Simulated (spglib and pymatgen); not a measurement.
**Eu(Ge$_{3}$Pt)$_{4}$ in Im-3**

Space group Im-3 (No. 204); a = b = c = 8.8179 Å, α = β = γ = 90.00°

```json
[
 {"atom": "Eu", "site": "2a", "symmetry": "m-3.", "x": "0.0000", "y": "0.0000", "z": "0.0000"},
 {"atom": "Ge", "site": "24g", "symmetry": "m..", "x": "0.0000", "y": "0.3535", "z": "0.1510"},
 {"atom": "Pt", "site": "8c", "symmetry": ".-3.", "x": "0.2500", "y": "0.2500", "z": "0.2500"}
]
```

Q: List all atoms of the conventional cell.

A: 34 atoms, in fractional coordinates:

```
atom       x       y       z
----  ------  ------  ------
Eu    0.0000  0.0000  0.0000
Eu    0.5000  0.5000  0.5000
Ge    0.0000  0.3535  0.1510
Ge    0.0000  0.3535  0.8490
Ge    0.0000  0.6465  0.1510
Ge    0.0000  0.6465  0.8490
Ge    0.1465  0.3490  0.5000
Ge    0.1465  0.6510  0.5000
Ge    0.1510  0.0000  0.3535
Ge    0.1510  0.0000  0.6465
Ge    0.3490  0.5000  0.1465
Ge    0.3490  0.5000  0.8535
Ge    0.3535  0.1510  0.0000
Ge    0.3535  0.8490  0.0000
Ge    0.5000  0.1465  0.3490
Ge    0.5000  0.1465  0.6510
Ge    0.5000  0.8535  0.3490
Ge    0.5000  0.8535  0.6510
Ge    0.6465  0.1510  0.0000
Ge    0.6465  0.8490  0.0000
Ge    0.6510  0.5000  0.1465
Ge    0.6510  0.5000  0.8535
Ge    0.8490  0.0000  0.3535
Ge    0.8490  0.0000  0.6465
Ge    0.8535  0.3490  0.5000
Ge    0.8535  0.6510  0.5000
Pt    0.2500  0.2500  0.2500
Pt    0.2500  0.2500  0.7500
Pt    0.2500  0.7500  0.2500
Pt    0.2500  0.7500  0.7500
Pt    0.7500  0.2500  0.2500
Pt    0.7500  0.2500  0.7500
Pt    0.7500  0.7500  0.2500
Pt    0.7500  0.7500  0.7500
```

Structure: Materials Project mp-1184807, relaxed with DFT. Analysis: spglib and pymatgen, 0.01 Å.
